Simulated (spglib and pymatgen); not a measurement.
**TbAsPd in Pnma**

Space group Pnma (No. 62); a = 7.0868 Å, b = 4.1343 Å, c = 7.9161 Å, α = 90.00°, β = 90.00°, γ = 90.00°

```
atom  site  symmetry       x       y       z
----  ----  --------  ------  ------  ------
Tb      4c       .m.  0.0291  0.2500  0.8069
As      4c       .m.  0.2494  0.2500  0.1190
Pd      4c       .m.  0.1452  0.2500  0.4369
```

Problem. Describe the stacking of atomic layers parallel to (001) and the surface mesh of an ideal cut.

Solution. Surface mesh 4.134 Å × 7.087 Å, angle 90.0°, area 29.30 Å². The stacking repeats (up to a lateral shift) every 7.916 Å. Layers (atoms within 0.1 Å grouped), per mesh:

```tsv
layer	height (Å)	atoms	gap to next (Å)
1	0.00	Pd	0.44
2	0.44	As	0.59
3	1.03	Tb	0.90
4	1.93	Tb	0.59
5	2.52	As	0.44
6	2.96	Pd	1.00
7	3.96	Pd	0.44
8	4.40	As	0.59
9	4.99	Tb	0.90
10	5.89	Tb	0.59
11	6.47	As	0.44
12	6.92	Pd	1.00
```

Coordinates from mp-1101946 of the Materials Project (computed, not measured). (spglib and pymatgen; tolerance 0.01 Å.)
